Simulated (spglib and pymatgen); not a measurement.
Space group P2₁/m (No. 11); a = 4.5748 Å, b = 5.9399 Å, c = 8.9951 Å, α = γ = 90.00°, β = 96.24°

| atom | site | symmetry | x | y | z |
|---|---|---|---|---|---|
| Tl | 2e | m | 0.0978 | 0.2500 | 0.3938 |
| Cu | 2a | -1 | 0.0000 | 0.0000 | 0.0000 |
| H | 2e | m | 0.3915 | 0.2500 | 0.1175 |
| S | 2e | m | 0.5133 | 0.7500 | 0.2247 |
| O | 2e | m | 0.1758 | 0.2500 | 0.1129 |
| O | 4f | 1 | 0.3101 | 0.0427 | 0.7864 |
| O | 2e | m | 0.3585 | 0.7500 | 0.3601 |
| O | 2e | m | 0.2859 | 0.7500 | 0.0820 |

Q: Do the factor-group analysis of the Γ-point phonons.

A: Point group 2/m, 18 atoms in the primitive cell, 54 modes. Γ = 15Ag + 9Bg + 12Au + 18Bu. Acoustic: Au + 2Bu. IR active: 11Au + 16Bu. Raman active: 15Ag + 9Bg. Silent: none. (Labels as in phonopy's character tables, standard setting.)

Structure: Materials Project mp-690725, relaxed with DFT. Worked out with spglib and pymatgen to 0.01 Å.
